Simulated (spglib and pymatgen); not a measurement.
```cif
data_C8Er8Ni26
_chemical_formula_sum 'Er8 Ni26 C8'
_space_group_name_H-M_alt 'Cmmm'
_space_group_IT_number 65
_space_group_name_Hall '-C 2 2'
_cell_length_a 11.59127
_cell_length_b 11.86012
_cell_length_c 3.80725
_cell_angle_alpha 90.000
_cell_angle_beta 90.000
_cell_angle_gamma 90.000
loop_
_space_group_symop_operation_xyz
  'x, y, z'
  '-x, -y, -z'
  '-x, -y, z'
  'x, y, -z'
  'x, -y, -z'
  '-x, y, z'
  '-x, y, -z'
  'x, -y, z'
  'x+1/2, y+1/2, z'
  '-x+1/2, -y+1/2, -z'
  '-x+1/2, -y+1/2, z'
  'x+1/2, y+1/2, -z'
  'x+1/2, -y+1/2, -z'
  '-x+1/2, y+1/2, z'
  '-x+1/2, y+1/2, -z'
  'x+1/2, -y+1/2, z'
loop_
_atom_site_label
_atom_site_type_symbol
_atom_site_symmetry_multiplicity
_atom_site_Wyckoff_symbol
_atom_site_fract_x
_atom_site_fract_y
_atom_site_fract_z
_atom_site_occupancy
Er1 Er 4 g 0.34780 0.00000 0.00000 1
Er2 Er 4 i 0.00000 0.18700 0.00000 1
Ni1 Ni 4 e 0.25000 0.25000 0.00000 1
Ni2 Ni 2 d 0.50000 0.50000 0.50000 1
Ni3 Ni 8 q 0.10730 0.32260 0.50000 1
Ni4 Ni 8 q 0.18270 0.10790 0.50000 1
Ni5 Ni 4 g 0.12360 0.00000 0.00000 1
C1 C 4 f 0.25000 0.25000 0.50000 1
C2 C 4 j 0.50000 0.05720 0.50000 1
```

Task: Decompose the zone-centre vibrations into irreducible representations and say which are IR or Raman active.

Result: Point group mmm, 21 atoms in the primitive cell, 63 modes. Γ = 8Ag + 8B1g + 4B2g + 4B3g + 4Au + 9B1u + 13B2u + 13B3u. Acoustic: B1u + B2u + B3u. IR active: 8B1u + 12B2u + 12B3u. Raman active: 8Ag + 8B1g + 4B2g + 4B3g. Silent: 4Au. (Labels as in phonopy's character tables, standard setting.)

Task: State what symmetry allows for the dielectric, piezoelectric and elastic tensors.

Result: 
| Property | Result |
|---|---|
| Point group | mmm |
| Centre of inversion | yes |
| Chiral (Sohncke) group | no |
| Spontaneous polarisation | forbidden |
| Dielectric tensor | 3 independent; non-zero ε11, ε22, ε33 |
| Piezoelectric tensor | all zero |
| Elastic tensor | 9 independent; non-zero C11, C12, C13, C22, C23, C33, C44, C55, C66 |

(Cartesian frame: a along x, b in the xy plane; Voigt indices.)

Coordinates from mp-28147 of the Materials Project (computed, not measured). (spglib and pymatgen; tolerance 0.01 Å.)
